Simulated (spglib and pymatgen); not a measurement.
Tm2TeO2 in P6₃/mmc

```cif
data_O4Te2Tm4
_chemical_formula_sum 'Tm4 Te2 O4'
_space_group_name_H-M_alt 'P63/mmc'
_space_group_IT_number 194
_space_group_name_Hall '-P 6c 2c'
_cell_length_a 3.83268
_cell_length_b 3.83268
_cell_length_c 14.14807
_cell_angle_alpha 90.000
_cell_angle_beta 90.000
_cell_angle_gamma 120.000
loop_
_atom_site_label
_atom_site_type_symbol
_atom_site_symmetry_multiplicity
_atom_site_Wyckoff_symbol
_atom_site_fract_x
_atom_site_fract_y
_atom_site_fract_z
_atom_site_occupancy
Tm1 Tm 4 f 0.66667 0.33333 0.09672 1
Te1 Te 2 b 0.00000 0.00000 0.25000 1
O1 O 4 f 0.33333 0.66667 0.05969 1
```

Problem. Describe the stacking of atomic layers parallel to (110) and the surface mesh of an ideal cut.

Solution. Surface mesh 6.638 Å × 14.148 Å, angle 90.0°, area 93.92 Å². The stacking repeats (up to a lateral shift) every 1.916 Å. Layers (atoms within 0.1 Å grouped), per mesh:

| layer | height (Å) | atoms | formal charge | gap to next (Å) |
|---|---|---|---|---|
| 1 | 0.00 | Te2 O4 Tm4 | 0 | 1.92 |

With formal charges Tm +3, Te -2, O -2: every layer is neutral, Tasker type I (non-polar).

The structure is the DFT-relaxed one (GGA, GGA+U or r2SCAN) of Materials Project entry mp-1101266. (spglib and pymatgen; tolerance 0.01 Å.)
